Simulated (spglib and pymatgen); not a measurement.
**NaCr$_{3}$O$_{8}$ in C2/m**

```cif
data_Cr6Na2O16
_chemical_formula_sum 'Na2 Cr6 O16'
_space_group_name_H-M_alt 'C2/m'
_space_group_IT_number 12
_space_group_name_Hall '-C 2y'
_cell_length_a 8.71281
_cell_length_b 5.54917
_cell_length_c 7.02820
_cell_angle_alpha 90.000
_cell_angle_beta 90.099
_cell_angle_gamma 90.000
loop_
_atom_site_label
_atom_site_type_symbol
_atom_site_symmetry_multiplicity
_atom_site_Wyckoff_symbol
_atom_site_fract_x
_atom_site_fract_y
_atom_site_fract_z
_atom_site_occupancy
Na1 Na 2 c 0.50000 0.50000 0.50000 1
Cr1 Cr 2 a 0.00000 0.00000 0.00000 1
Cr2 Cr 4 i 0.14273 0.50000 0.22429 1
O1 O 4 i 0.27634 0.50000 0.05628 1
O2 O 4 i 0.27831 0.00000 0.56769 1
O3 O 8 j 0.03260 0.24766 0.20445 1
```

Task: Decompose the zone-centre vibrations into irreducible representations and say which are IR or Raman active.

Result: Point group 2/m, 12 atoms in the primitive cell, 36 modes. Γ = 9Ag + 6Bg + 8Au + 13Bu. Acoustic: Au + 2Bu. IR active: 7Au + 11Bu. Raman active: 9Ag + 6Bg. Silent: none. (Labels as in phonopy's character tables, standard setting.)

The structure is the DFT-relaxed one (GGA, GGA+U or r2SCAN) of Materials Project entry mp-19280. (spglib and pymatgen; tolerance 0.01 Å.)
